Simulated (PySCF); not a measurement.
C₂H₃ClO₂Si, SMILES Cl[SiH]1OC=CO1.

Geometry: B3LYP-D3(BJ)/def2-SVP. This is a generated structure with no PubChem entry under its InChIKey; it may be hypothetical.

Two levels are set side by side: TDA-PBE/def2-SVPD (PySCF) and TDA-B3LYP/def2-SVPD (PySCF). Vertical, same geometry. The lowest singlet is HOMO→LUMO 100 % with PBE and HOMO→LUMO 100 % with the other functional; states are paired by order. Differences are taken from unrounded values.

```
quantity                               TDA-B3LYP
-------------------------------------  ---------
lowest singlet excitation (eV)              5.36
lowest triplet excitation (TDA) (eV)        4.06
first bright state (f over 0.05) (eV)       6.88
its oscillator strength                     0.16
```

Question: What does TDA-PBE give, and how far is it from TDA-B3LYP? (Estimate from the structure and the level; the computed values follow.)

Answer: 
```csv
quantity,TDA-PBE,TDA-PBE minus TDA-B3LYP
lowest singlet excitation (eV),4.71,-0.66
lowest triplet excitation (TDA) (eV),4.09,0.03
first bright state (f over 0.05) (eV),6.61,-0.27
its oscillator strength,0.08,-0.08
```

A lower first singlet is the usual sign of a functional without exact exchange. Differences between two approximate levels are no errors against the true value.

Rough cost on one machine, each run with all the roots and properties that it gave: TDA-B3LYP against TDA-PBE within a factor of 2.
